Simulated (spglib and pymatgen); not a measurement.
Given:

```yaml
crystal:
  lattice:
    - [6.08966, 0.00000, 0.00000]
    - [-3.04483, 5.27380, 0.00000]
    - [0.00000, 0.00000, 6.20974]
  atoms:
    - { symbol: Na, position: [0.00000, 0.00000, 0.50000] }
    - { symbol: Na, position: [0.00000, 0.00000, 0.00000] }
    - { symbol: Ba, position: [0.33333, 0.66667, 0.75000] }
    - { symbol: Ba, position: [0.66667, 0.33333, 0.25000] }
    - { symbol: H, position: [0.33610, 0.16805, 0.75000] }
    - { symbol: H, position: [0.66390, 0.83195, 0.25000] }
    - { symbol: H, position: [0.16805, 0.33610, 0.25000] }
    - { symbol: H, position: [0.83195, 0.66390, 0.75000] }
    - { symbol: H, position: [0.83195, 0.16805, 0.75000] }
    - { symbol: H, position: [0.16805, 0.83195, 0.25000] }
    - { symbol: Pd, position: [0.66667, 0.33333, 0.75000] }
    - { symbol: Pd, position: [0.33333, 0.66667, 0.25000] }
```

Reduce this cell to its standard setting and name the space group.

Hexagonal, point group 6/mmm, Pearson symbol hP12; the primitive cell holds 12 atoms. Sites, in one of the equivalent choices of origin:

Space group P6₃/mmc (No. 194); a = b = 6.090 Å, c = 6.210 Å, α = β = 90.00°, γ = 120.00°

```json
[
 {"atom": "Na", "site": "2a", "symmetry": "-3m.", "x": "0.0000", "y": "0.0000", "z": "0.0000"},
 {"atom": "Ba", "site": "2d", "symmetry": "-6m2", "x": "0.6667", "y": "0.3333", "z": "0.2500"},
 {"atom": "H", "site": "6h", "symmetry": "mm2", "x": "0.1681", "y": "0.3361", "z": "0.2500"},
 {"atom": "Pd", "site": "2c", "symmetry": "-6m2", "x": "0.3333", "y": "0.6667", "z": "0.2500"}
]
```

The structure is the DFT-relaxed one (GGA, GGA+U or r2SCAN) of Materials Project entry mp-862693. By spglib and pymatgen, symprec 0.01 Å.
